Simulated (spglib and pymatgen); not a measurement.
**TbTl: one structure**

Data:

```cif
data_TbTl
_chemical_formula_sum 'Tb1 Tl1'
_space_group_name_H-M_alt 'P 1'
_space_group_IT_number 1
_cell_length_a 3.77848
_cell_length_b 3.77848
_cell_length_c 3.77848
_cell_angle_alpha 90.000
_cell_angle_beta 90.000
_cell_angle_gamma 90.000
loop_
_space_group_symop_operation_xyz
  'x, y, z'
loop_
_atom_site_label
_atom_site_type_symbol
_atom_site_fract_x
_atom_site_fract_y
_atom_site_fract_z
_atom_site_occupancy
Tb1 Tb 0.00000 0.00000 0.00000 1
Tl1 Tl 0.50000 0.50000 0.50000 1
```

**Question.** Determine the space group and list the independent atoms.

**Answer.** Cubic, point group m-3m, Pearson symbol cP2, CsCl type structure; the primitive cell holds 2 atoms. Sites, in one of the equivalent choices of origin:

Space group Pm-3m (No. 221); a = b = c = 3.778 Å, α = β = γ = 90.00°

```tsv
atom	site	symmetry	x	y	z
Tb	1a	m-3m	0.0000	0.0000	0.0000
Tl	1b	m-3m	0.5000	0.5000	0.5000
```

The structure is the DFT-relaxed one (GGA, GGA+U or r2SCAN) of Materials Project entry mp-30878. Worked out with spglib and pymatgen to 0.01 Å.
